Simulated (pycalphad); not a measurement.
Effect of Al content in Zn-Al

All values are pycalphad results on the COST 507 light-alloy database (1999) (1 atm), not direct measurements. The database dates from 1999; later assessments differ in places, in temperatures and in the compounds included. Phase fractions are per mole of atoms.

```json
[
 {"alloy": "Zn-0.261Al (wt.%)", "liquidus (°C)": "417", "first solid": "hcp (Zn)", "solidus (°C)": "412", "phases at 157 °C": "hcp (Zn) 1.00, fcc under 0.01"},
 {"alloy": "Zn-0.5239Al (wt.%)", "liquidus (°C)": "415", "first solid": "hcp (Zn)", "solidus (°C)": "404", "phases at 157 °C": "hcp (Zn) 0.99, fcc 0.01"},
 {"alloy": "Zn-0.7887Al (wt.%)", "liquidus (°C)": "413", "first solid": "hcp (Zn)", "solidus (°C)": "397", "phases at 157 °C": "hcp (Zn) 0.98, fcc 0.02"},
 {"alloy": "Zn-1.056Al (wt.%)", "liquidus (°C)": "410", "first solid": "hcp (Zn)", "solidus (°C)": "389", "phases at 157 °C": "hcp (Zn) 0.98, fcc 0.02"},
 {"alloy": "Zn-1.595Al (wt.%)", "liquidus (°C)": "406", "first solid": "hcp (Zn)", "solidus (°C)": "381", "phases at 157 °C": "hcp (Zn) 0.96, fcc 0.04"}
]
```
